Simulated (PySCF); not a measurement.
Gas-phase reaction: 5 SnF₂ + 2 FO = SnO₂ + 4 SnF₃

Energies from PySCF, thermal terms from the rigid-rotor harmonic-oscillator model, ideal gas at 1 bar. † marks an energy on the PBE0/def2-TZVP geometry and frequencies. Open shells (unrestricted): FO (multiplicity 2), SnF₃ (multiplicity 2); the rest are closed-shell singlets. Spin-orbit splitting is ignored; it lowers the true energy and changes the entropy of FO. B3LYP is the form with VWN-RPA correlation. Sn: scalar-relativistic def2 core potential, no spin-orbit coupling. SnO₂, SnF₃: computed as isolated molecules; such fragments, hydroxides, amides, oligomers or adducts are transient or little studied in the gas.

| level | ΔH°(298 K), kJ |
|---|---|
| B3LYP/def2-TZVP† | -258 |
| BLYP/def2-TZVP† | ___ |
| HF/def2-TZVP† | -231 |
| PBE0/def2-SVP† | -219 |
| ωB97M-V/def2-TZVP† | ___ |

**Question.** Some entries are withheld; supply them.

**Answer.** 
- BLYP/def2-TZVP†, ΔH°(298 K), kJ: -258
- ωB97M-V/def2-TZVP†, ΔH°(298 K), kJ: -305
